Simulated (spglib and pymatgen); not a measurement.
# KNaMnO2: a form to analyse

This cell was written in a non-standard basis with a shifted origin.

```yaml
crystal:
  lattice:
    - [0.00000, 9.81230, 0.00000]
    - [9.45196, 0.00000, 7.05591]
    - [4.72598, -4.90615, 0.00000]
  atoms:
    - { symbol: K, position: [0.60480, 0.85104, 0.02781] }
    - { symbol: K, position: [0.35480, 0.60104, 0.02781] }
    - { symbol: K, position: [0.10480, 0.35104, 0.02781] }
    - { symbol: K, position: [0.35480, 0.10104, 0.02781] }
    - { symbol: Mn, position: [0.69400, 0.60104, 0.74241] }
    - { symbol: Mn, position: [0.01560, 0.60104, 0.31321] }
    - { symbol: Mn, position: [0.73020, 0.10104, 0.74241] }
    - { symbol: Mn, position: [0.97940, 0.10104, 0.31321] }
    - { symbol: Na, position: [0.95510, 0.85104, 0.72841] }
    - { symbol: Na, position: [0.45510, 0.35104, 0.72841] }
    - { symbol: Na, position: [0.75450, 0.35104, 0.32721] }
    - { symbol: Na, position: [0.25450, 0.85104, 0.32721] }
    - { symbol: O, position: [0.40770, 0.35104, 0.02781] }
    - { symbol: O, position: [0.90770, 0.85104, 0.02781] }
    - { symbol: O, position: [0.80190, 0.35104, 0.02781] }
    - { symbol: O, position: [0.30190, 0.85104, 0.02781] }
    - { symbol: O, position: [0.66210, 0.10104, 0.97081] }
    - { symbol: O, position: [0.71910, 0.60104, 0.08481] }
    - { symbol: O, position: [0.04750, 0.10104, 0.08481] }
    - { symbol: O, position: [0.99050, 0.60104, 0.97081] }
```

**Question.** Find the space group, the conventional cell and the occupied Wyckoff positions.

**Answer.** Orthorhombic, point group mmm, Pearson symbol oS40; the primitive cell holds 20 atoms. Sites, in one of the equivalent choices of origin:

Space group Cccm (No. 66); a = 9.4520 Å, b = 9.8123 Å, c = 7.0559 Å, α = β = γ = 90.00°

```
atom  site  symmetry       x       y       z
----  ----  --------  ------  ------  ------
K       4f     ..2/m  0.2500  0.2500  0.5000
K       4a       222  0.0000  0.0000  0.2500
Na      8g       2..  0.3503  0.0000  0.2500
Mn      8l       ..m  0.1073  0.2681  0.0000
O       8h       .2.  0.0000  0.3029  0.2500
O       8l       ..m  0.2215  0.0858  0.0000
```

Coordinates from mp-559242 of the Materials Project (computed, not measured). Worked out with spglib and pymatgen to 0.01 Å.
